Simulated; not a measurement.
The structure below was handed to an optimiser as a first guess. Al(Me)2(NH3) (intended: bonds 2 Al–C, 1 Al–N, 6 C–H, 3 H–N), torsions set: C2-Al1-C6-H7 = 180 deg, C2-Al1-N10-H11 = -60 deg.

```xyz
13

Al     0.6509     0.1431     0.8501
C      1.3648     1.0052    -0.8598
H      2.2600     0.4964    -1.2356
H      1.6665     2.0423    -0.6860
H      0.6591     1.0407    -1.6996
C     -1.2860     0.5478     1.3526
H     -1.6291     0.0660     2.2759
H     -2.0063     0.2699     0.5717
H     -1.4262     1.6222     1.5080
N      0.0291    -1.6222    -0.3481
H     -0.6227    -1.2160    -1.0131
H     -0.4522    -2.3592     0.1557
H      0.7921    -2.0360    -0.8716
```
Charge 0, spin multiplicity 2.

Describe the outcome of relaxing it with PBE0/def2-TZVP, unrestricted as run.

After 11 energy evaluations the energy has fallen by 15.04 kJ/mol and the intended bonds are there. The end point (Cs): minimum. The set torsions now read 168, -60°.

Final geometry:
```xyz
13

Al     0.5491     0.0641     0.6652
C      1.3105     1.0628    -0.8747
H      2.1996     0.5884    -1.3027
H      1.6118     2.0710    -0.5720
H      0.5762     1.1840    -1.6826
C     -1.2570     0.6100     1.2885
H     -1.7080    -0.1016     1.9879
H     -1.9539     0.7395     0.4493
H     -1.2127     1.5719     1.8097
N      0.0369    -1.7139    -0.3150
H     -0.6266    -1.5465    -1.0682
H     -0.3842    -2.3742     0.3304
H      0.8582    -2.1553    -0.7156
```

At the end point <S²> = 0.75. Bonds are judged by distance (1.2 times the sum of covalent radii, 1.32 for bridging hydrogen, 1.5 where pieces are held stiffly; atoms across a flat four-ring of two O, N, S or halogen bridges, and doubly bridged s-block atoms, are not joined).

The first relaxation and Hessian took very roughly 8 core-minutes.
